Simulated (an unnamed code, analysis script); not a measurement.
## MnAs: anisotropy, cost against accuracy: cost of one run

unnamed code; unnamed-code DFT on spinors with self-consistent spin-orbit coupling, moments typed along an axis; PBEsol, PAW set soft_1; PAW set soft_1. The cell holds 4 atoms.

The database entry behind the starting cell differs from later determinations by our own check (0.1 to 0.3 % short, probably kX units), so it need not match the best structure at ambient conditions.

input.yaml reads:

```yaml
crystal:
  lattice:
    - [3.71, 0.0, 0.0]
    - [-1.855, 3.212954248, 0.0]
    - [0.0, 0.0, 5.691]
  atoms:
    - { symbol: Mn, position: [0.0, 0.0, 0.0], spin: 3.11, spin_axis: [0.0, 0.0, 1.0] }
    - { symbol: Mn, position: [0.0, 0.0, 0.5], spin: 3.11, spin_axis: [0.0, 0.0, 1.0] }
    - { symbol: As, position: [0.3333333333, 0.6666666667, 0.25] }
    - { symbol: As, position: [0.6666666667, 0.3333333333, 0.75] }
kpoints:
  mp_grid: { grid: [12, 12, 7] }
hamiltonian:
  xc: pbesol
  pseudopotentials: { kind: paw_fr, paw: { folder: soft_1 }, xc_functional: pbe }
scf:
  occupations: { method: fermi_dirac, width: 0.05 }
  max_iter: 120
  convergence: { dr2_threshold: 1.0e-08 }
  lower_state_search: "off"
basis:
  ecutwfc: 420.0
magnetization:
  noncollinear: true
  spin_orbit: true
output:
  hubbard: { sites: [{ species: Mn, l: d }] }
```

Command:

```sh
$ dft run input.yaml --threads 1 --pin off --max-ram 2048MiB --backend cpu --events-out ev --progress --plain --runs-dir out
```

For reference, a run of the same kind (4 atoms, 36 k-points, 72 bands, 1,339 plane waves and two-component spinors; 15 SCF cycles) took 81 s and 0.7 GiB on the same hardware.

Q: Estimate wall time and peak memory on 1 thread of Arm Neoverse V2, shared host.

A cutoff of 420 eV is a sphere of radius 10.5 Å⁻¹, so a cell of 68 Å³ holds about V·G³/6π² = 1,326 plane waves. Symmetry cuts the 12×12×7 mesh from 1008 to 76 points. The run has 76 k-points, 72 bands, 1,339 plane waves and two-component spinors. Taking the work of a cycle as k-points × spins × bands × plane waves, that is 2.1 times the reference, or 2.8 min at the reference's 15 cycles. The run needed 14 SCF cycles, which makes it about 2.7 min. One copy of the wavefunctions takes 0.22 GiB at 16 bytes a coefficient, against 0.1 GiB in the reference; grids, projectors and work arrays come on top. Measured: about 2.8 min, with a peak of 0.93 GiB. The estimate holds within 25 %.

[Logs and program files are shortened in this print: banners, set-up blocks, solver, clock and traceback lines can be left out without a mark of their own.]

[Logs are printed without paths, hosts, clocks, repeated set-up lines and the standing remarks that a program may print on its own settings, such as how far it seeks lower states.]

[Hosts, paths, dates, database ids (printed as entryN), source tags and the programs' standing remarks are cut or masked in the printed files.]
